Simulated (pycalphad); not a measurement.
An equivalent pycalphad script:

```python
from pycalphad import Database, equilibrium, calculate, variables as v
import numpy as np
db = Database('COST507.tdb')
comps = ['MG', 'CU', 'AL', 'LI', 'VA']
phases = ['AL12MG17', 'AL2LI3', 'AL4LI9', 'ALCULI_R', 'ALCULI_T1', 'ALCULI_T2', 'ALCULI_TB', 'ALCU_DELTA', 'ALCU_EPSILON', 'ALCU_ETA', 'ALCU_PRIME', 'ALCU_THETA', 'ALCU_ZETA', 'ALLI', 'ALLIMG_TAU', 'ALMG_BETA', 'ALMG_EPS', 'ALMG_GAMMA', 'BCC_A2', 'CUMG2', 'FCC_A1', 'GAMMA_D83', 'GAMMA_H', 'HCP_A3', 'LAVES_C15', 'LAVES_C36', 'LIQUID', 'QPHASE', 'SPHASE', 'TAU', 'VPHASE']
eq = equilibrium(db, comps, phases, {v.X('CU'): 0.0276, v.X('AL'): 0.1159, v.X('LI'): 0.0156, v.T: np.arange(1650, 349, -50), v.P: 101325, v.N: 1}, output=['HM', 'SM'])
```

CALPHAD calculation (pycalphad, COST 507 light-alloy database (1999)), 1 atm. No gas phase is included, though pure Li and Mg would boil below 1650 K. The data set is of 1999 and partly superseded. Not assessed as a whole: an extrapolation from subsystems, which can miss ternary compounds. Amounts are mole fractions of atoms. Diffusion is slow at the low end, where real alloys seldom reach equilibrium.

Results at three of the temperatures:

```
T = 1650.00 K, P = 101325 Pa, N = 1 mol of atoms
G = -109439 J/mol, H = 48816 J/mol, S = 95.91 J/(mol K)  (SER reference)
chemical potentials (J/mol): Mg -104564, Cu -171718, Al -123545, Li -157209
phase             fraction      x(Mg)      x(Cu)      x(Al)      x(Li)
LIQUID              1.0000     0.8409     0.0276     0.1159     0.0156
```

```
T = 1200.00 K, P = 101325 Pa, N = 1 mol of atoms
G = -68575 J/mol, H = 33587 J/mol, S = 85.14 J/(mol K)  (SER reference)
chemical potentials (J/mol): Mg -64431, Cu -121196, Al -80897, Li -107303
phase             fraction      x(Mg)      x(Cu)      x(Al)      x(Li)
LIQUID              1.0000     0.8409     0.0276     0.1159     0.0156
```

```
T = 400.00 K, P = 101325 Pa, N = 1 mol of atoms
G = -16052 J/mol, H = -251 J/mol, S = 39.50 J/(mol K)  (SER reference)
chemical potentials (J/mol): Mg -13498, Cu -67349, Al -19256, Li -39156
phase             fraction      x(Mg)      x(Cu)      x(Al)      x(Li)
HCP_A3              0.7690     0.9898    1.3e-10     0.0082     0.0020
TAU                 0.1733     0.3969     0.1276     0.4756       none
QPHASE              0.0293     0.3750     0.1875     0.4375       none
ALLI                0.0284   0.000851       none     0.5052     0.4940
```

Changes of the phase set, refined by bisection:

```
T (K)                       phases above                       phases below
-----  ---------------------------------  ---------------------------------
836.7                             liquid                       hcp + liquid
761.2                       hcp + liquid           hcp + LAVES_C36 + liquid
722.6           hcp + LAVES_C36 + liquid  hcp + LAVES_C36 + liquid + QPHASE
721.9  hcp + LAVES_C36 + liquid + QPHASE           hcp + LAVES_C36 + QPHASE
692.1           hcp + LAVES_C36 + QPHASE                       hcp + QPHASE
575.6                       hcp + QPHASE                 hcp + QPHASE + TAU
545.7                 hcp + QPHASE + TAU          ALLI + hcp + QPHASE + TAU
358.6          ALLI + hcp + QPHASE + TAU                   ALLI + hcp + TAU
```

Database names, with the compositions (at.%) that they take in these runs: LAVES_C36: Al 36 Mg 33 Cu 30; QPHASE: Al 44 Mg 38 Cu 19; TAU: Al 47 Mg 40 Cu 11-13; ALLI: Al 50 Li 49. HCP_A3 is hcp. An entry "none" or "no" means that the model of the phase leaves that element out.
